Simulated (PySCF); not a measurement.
Gas-phase reaction: CrO2F2 + 2 ClO = CrO2Cl2 + 2 F + 2 O

Computed with PySCF and rigid-rotor harmonic-oscillator thermochemistry at 1 bar. † marks an energy on the PBE0/def2-TZVP geometry and frequencies; other levels use their own. 6-31G* has spherical d functions here. Open shells (unrestricted): ClO (multiplicity 2, electronic degeneracy 4), F (multiplicity 2, electronic degeneracy 6), O (multiplicity 3, electronic degeneracy 9); the rest are closed-shell singlets. Spin-orbit splitting is ignored; it lowers the true energy and changes the entropy of ClO, F, O. B3LYP is the form with VWN-RPA correlation. The harmonic model lacks anharmonicity and excited electronic states, which grow with temperature; levels with a mode under 35 cm⁻¹ are left out.

```
level               ΔE electronic, kJ  ΔH°(298 K), kJ  ΔS°(298 K), J/K  ΔG°(800 K), kJ
------------------  -----------------  --------------  ---------------  --------------
B3LYP/6-31G*                      818             811              215             633
PBE0/def2-SVP†                    735             728              215             550
r2SCAN/def2-TZVP†                 835             827              215             649
LDA/def2-TZVP†                   1187            1180              215            1001
ωB97M-V/def2-TZVP†                800             792              215             614
ωB97X-V/def2-TZVP†                814             806              215             628
```
ΔH° is lowest at PBE0/def2-SVP† and highest at LDA/def2-TZVP†. No reference value is set beside these.
